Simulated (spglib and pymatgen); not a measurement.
## CsFeF$_{4}$: a form to analyse

The cell below is in an arbitrary setting: basis, origin, orientation and order of atoms are not standard.

```
CELL_PARAMETERS angstrom
      4.64088    -9.99421     0.89666
     -5.81067    -2.58504     1.26165
     -4.28387    -8.43547    -3.69358
ATOMIC_POSITIONS crystal
  Cs 0.94982 0.91094 0.81278
  Cs 0.44982 0.91094 0.81278
  Cs 0.94982 0.35518 0.31278
  Cs 0.44982 0.46670 0.31278
  F  0.20309 0.21348 0.05951
  F  0.44982 0.11494 0.05951
  F  0.44982 0.60840 0.56605
  F  0.69655 0.70694 0.56605
  F  0.94982 0.70694 0.56605
  F  0.73014 0.62643 0.31278
  F  0.70309 0.11494 0.05951
  F  0.66950 0.19545 0.31278
  F  0.16950 0.06579 0.87342
  F  0.73014 0.18707 0.75214
  F  0.23014 0.75609 0.75214
  F  0.66950 0.63481 0.87342
  F  0.16950 0.62643 0.31278
  F  0.19655 0.60840 0.56605
  F  0.23014 0.19545 0.31278
  F  0.94982 0.21348 0.05951
  Fe 0.69982 0.91094 0.31278
  Fe 0.19982 0.91094 0.31278
  Fe 0.69982 0.41094 0.81278
  Fe 0.19982 0.41094 0.81278
```

Problem. Find the space group, the conventional cell and the occupied Wyckoff positions.

Solution. Tetragonal, point group 4/mmm, Pearson symbol tP24; the primitive cell holds 24 atoms. Sites, in one of the equivalent choices of origin:

Space group P4/nmm, origin choice 1 (No. 129); a = 7.8175 Å, b = 7.8175 Å, c = 6.4837 Å, α = 90.00°, β = 90.00°, γ = 90.00°

```tsv
atom	site	symmetry	x	y	z
Cs	2b	-4m2	0.5000	0.5000	0.5000
Cs	2c	4mm	0.5000	0.0000	0.4442
Fe	4d	..2/m	0.2500	0.2500	0.0000
F	8j	..m	0.2197	0.2803	0.2845
F	8i	.m.	0.2467	0.0000	0.0493
```

The structure is the DFT-relaxed one (GGA, GGA+U or r2SCAN) of Materials Project entry mp-554225. By spglib and pymatgen, symprec 0.01 Å.
